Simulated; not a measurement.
# Nearest metal–metal distance (Å) in related cells

A. VO2 (rutile, P4₂/mnm), parallel moments
B. VO2 (P2₁/c), parallel moments
C. NbO2 (rutile, P4₂/mnm)

Plane-wave PAW calculations with the program, its default PAW set. Each column's cells are at rest at that level. Cells are local rest points, mostly with their start's symmetry. The d electrons get no Hubbard U. Mean over the atoms of the rarer kind, with the range where they differ.

```
cell    PBE
----  -----
A     2.839
B     2.734
C     2.919
```

With PBE the value is lowest for B and highest for C.
